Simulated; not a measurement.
Band structure of BC7 (P1, 8 atoms in the cell).

```
CELL_PARAMETERS angstrom
      2.53582     0.00000     0.00000
     -1.26791     2.19609     0.00000
      0.00000     0.00000     8.52227
ATOMIC_POSITIONS crystal
  B  0.00397 0.99657 0.32215
  C  0.00285 0.00148 0.51108
  C  0.33352 0.65932 0.99752
  C  0.34313 0.67500 0.81952
  C  0.66444 0.33841 0.75349
  C  0.64238 0.31644 0.57265
  C  0.67394 0.32819 0.06597
  C  0.66910 0.35126 0.24009
```

Method of the run: PBEsol, PAW files made with PBE (plane waves).

Settings: kpoints.mp_grid.grid = 10 10 3; hamiltonian.xc = pbesol; hamiltonian.pseudopotentials = {kind: paw} (the program's default PAW files); scf.occupations.method = gaussian; scf.occupations.width = 0.0147 Ry; kpoints.band_path.npoints = 8.

The starting cell comes from a database of computed structures (which also holds hypothetical and non-ambient phases and stackings), without a prior relaxation at this level. Its atoms were displaced at random from the sites of space group no. 156.

Levels in eV from the Fermi level, bands 13 to 20:
```csv
point,13,14,15,16,17,18,19,20
Γ,0.26,0.35,2.27,2.89,5.97,6.07,7.00,7.50
M,-3.86,-2.90,-2.36,-0.31,5.29,5.82,6.92,7.27
K,-5.36,-4.68,-3.45,-3.20,6.22,6.43,8.56,9.05
A,0.18,0.61,2.04,2.72,6.34,6.51,7.03,7.78
L,-3.96,-3.01,-2.59,-0.50,5.34,6.50,7.13,7.39
H,-4.67,-4.53,-4.00,-2.80,5.56,5.64,9.93,10.62
```

Bands cross the Fermi level along this path, so the cell is metallic at this level.

Keys are those of the program.
